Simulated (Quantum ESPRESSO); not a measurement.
Checking a run of Quantum ESPRESSO on ZnGa2Te4 (I-4m2, 7 atoms in the cell). The aim is a self-consistent single point with DFT, PBEsol, plane waves, GBRV 1.5 ultrasoft (PBESOL) pseudopotentials.

Cell that was meant: a = 6.9820 Å, b = 6.9820 Å, c = 6.9820 Å, α = 130.75°, β = 130.75°, γ = 72.21°.

Part of the input:

```fortran
    occupations = 'smearing'
    smearing = 'cold'
    degauss = 0.0099958
    nbnd = 41
/
&ELECTRONS
    conv_thr = 1.0e-11
```

Log, with long lists cut:

```
     Message from routine setup:
     using ibrav=0 with symmetry is DISCOURAGED, use correct ibrav instead
     G-vector sticks info
   [... lines left out ...]
        k(    1) = (   0.0000000   0.0000000   0.0000000), wk =   0.0312500
        k(    2) = (   0.3000000   0.3000000   0.0000000), wk =   0.1250000
        k(    3) = (  -0.6000000  -0.6000000   0.0000000), wk =   0.0625000
   [... 10 lines left out ...]

     Dense  grid:    86101 G-vectors     FFT dimensions: (  72,  72,  72)

     Smooth grid:    61467 G-vectors     FFT dimensions: (  60,  60,  60)

     Initial potential from superposition of free atoms

     starting charge      79.9991, renormalised to      82.0000
     Self-consistent Calculation

     iteration #  1     ecut=    50.00 Ry     beta= 0.70

     total energy              =   -1339.74610049 Ry
     estimated scf accuracy    <      68.96305275 Ry

     iteration #  2     ecut=    50.00 Ry     beta= 0.70

     total energy              =   -1376.89024536 Ry
     estimated scf accuracy    <     254.08480416 Ry

     iteration #  3     ecut=    50.00 Ry     beta= 0.70

     total energy              =   -1400.22097720 Ry
     estimated scf accuracy    <      21.08328880 Ry

   [... 28 blocks of this kind left out ...]

     iteration # 32     ecut=    50.00 Ry     beta= 0.70

     total energy              =   -1396.99564674 Ry
     estimated scf accuracy    <          1.2E-11 Ry

     iteration # 33     ecut=    50.00 Ry     beta= 0.70
     End of self-consistent calculation

     the Fermi energy is     7.9505 ev

!    total energy              =   -1396.99564674 Ry
     estimated scf accuracy    <          7.8E-12 Ry
     smearing contrib. (-TS)   =       0.00000000 Ry
     internal energy E=F+TS    =   -1396.99564674 Ry

     convergence has been achieved in  33 iterations

     Forces acting on atoms (cartesian axes, Ry/au):

     atom    1 type  1   force =     0.00000000    0.00000000    0.00000000
     atom    2 type  2   force =    -0.00000000    0.00000000    0.00000000
     atom    3 type  2   force =     0.00000000    0.00000000    0.00000000
     atom    4 type  3   force =     0.00000000    0.00000000    0.00385472
   [... lines left out ...]

     Total force =     0.007716     Total SCF correction =     0.000000

          total   stress  (Ry/bohr**3)                   (kbar)     P=      -28.27
  -0.00017541   0.00000000   0.00000000          -25.80        0.00        0.00
   0.00000000  -0.00017541  -0.00000000            0.00      -25.80       -0.00
  -0.00000000  -0.00000000  -0.00022565           -0.00       -0.00      -33.19

   JOB DONE.
```

### Question
Can these results be used? Check the input.

### Answer
The run is not sound. The fault is too few bands. Each band holds two electrons without spin (one with spinors), and smearing needs some empty bands above the Fermi level. To fix it, raise the band count or leave it to the default. The run converged in 33 iterations without an error; against the sound input the free energy rises by 17.1 meV/atom, the pressure goes from -3.00 to -2.83 GPa and the largest force goes from 0.150 to 0.099 eV/Å.

An input that runs soundly differs in these lines (not the only fix; some lines may just follow from the change or write a value another way):
```diff
-    nbnd = 41
```

With that input, the run converged in 20 iterations: free energy E − TS -19007.2139 eV; Fermi level (on the code's own zero) 6.72 eV; pressure -3.00 GPa; largest force (vector length) 0.150 eV/Å (DFT, PBEsol, plane waves, GBRV 1.5 ultrasoft (PBESOL) pseudopotentials).

On the sound input: the starting cell comes from a database of computed structures (which also holds hypothetical and non-ambient phases and stackings), without a prior relaxation at this level. With a pressure of about -3 GPa the cell is away from its equilibrium volume at this level. The run gives no clean gap (levels at the Fermi energy touch, overlap or are partly filled at this smearing), which alone does not show that the compound is a metal.
